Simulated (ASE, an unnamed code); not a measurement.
One thermal frame of Ti (hcp), cell Ti64, begun in the crystal structure, above the range in which this phase is stable [in the CHGNet run: the crystal melted with CHGNet; mean temperature 1762 K (target 1790 K); density 4.17 g/cm³, volume +8 % from the start crystal's; mean pressure 0.5 GPa against a target of 0], 1790 K, computed in the unnamed code (plane waves, PAW) at several levels on the same positions and k-sampling (one point, (1/4, 1/4, 1/4)); no spin polarisation or spin-orbit coupling.

The frame comes from MD with CHGNet (ASE). The base level is PBE (cutoff 420 eV), whose static pressure on this k-sampling is -2.2 GPa. On the run's last frame a denser k-mesh moved the forces by 0.020 eV/Å rms, the static pressure by 0.01 GPa and the free energy by 0 meV/atom, which is about how far such values are converged. CHGNet's forces on these frames are only 0.69 times the DFT ones, so the atoms are displaced more than DFT's own dynamics would at this temperature. That check is the base level's. Differences between levels on one k-sampling err less than the absolute values. Cutoffs of the other levels: 500 eV for r2SCAN, the files' default (420 eV for most) otherwise. Volume per atom 19.04 Å³.

```csv
level,static pressure less the base's (GPa),rms force change from the base (eV/Å),cost
PBE,0,0,(base)
r2SCAN,(withheld),0.06,about 5 core-minutes (a rough figure)
PBEsol,(withheld),(withheld),roughly 80 core-seconds
LDA,(withheld),(withheld),roughly 80 core-seconds
```

Task: What belongs in the gaps?

Result: 
- r2SCAN, static pressure less the base's (GPa): -1.4
- PBEsol, static pressure less the base's (GPa): -3.8
- PBEsol, rms force change from the base (eV/Å): 0.06
- LDA, static pressure less the base's (GPa): -7.4
- LDA, rms force change from the base (eV/Å): 0.16

The unnamed code is a quantum-chemistry and plane-wave program.
